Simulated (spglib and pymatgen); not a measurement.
Space group P4/mmm (No. 123); a = b = 3.892 Å, c = 6.944 Å, α = β = γ = 90.00°

| atom | site | symmetry | x | y | z |
|---|---|---|---|---|---|
| Zn | 1c | 4/mmm | 0.5000 | 0.5000 | 0.0000 |
| P | 1b | 4/mmm | 0.0000 | 0.0000 | 0.5000 |
| Pt | 4i | 2mm. | 0.0000 | 0.5000 | 0.2908 |
| Pt | 1a | 4/mmm | 0.0000 | 0.0000 | 0.0000 |

Question: List the spots of the zero-order Laue zone for the beam along [010].

Answer: one of each Friedel pair, out to 0.77 1/Å (kinematic intensities, thin crystal, no double diffraction; above 0.5 % of the strongest):

```tsv
hkl	g (1/Å)	d (Å)	I (%)
100	0.257	3.892	5.7
002	0.288	3.472	14
102	0.386	2.591	3.6
1 0 -2	0.386	2.591	3.6
003	0.432	2.315	57
200	0.514	1.946	100
004	0.576	1.736	37
202	0.589	1.698	6.6
2 0 -2	0.589	1.698	6.6
104	0.631	1.585	1.5
1 0 -4	0.631	1.585	1.5
203	0.671	1.490	29
2 0 -3	0.671	1.490	29
005	0.720	1.389	11
300	0.771	1.297	0.9
```

The structure is the DFT-relaxed one (GGA, GGA+U or r2SCAN) of Materials Project entry mp-1025272. By spglib and pymatgen, symprec 0.01 Å.
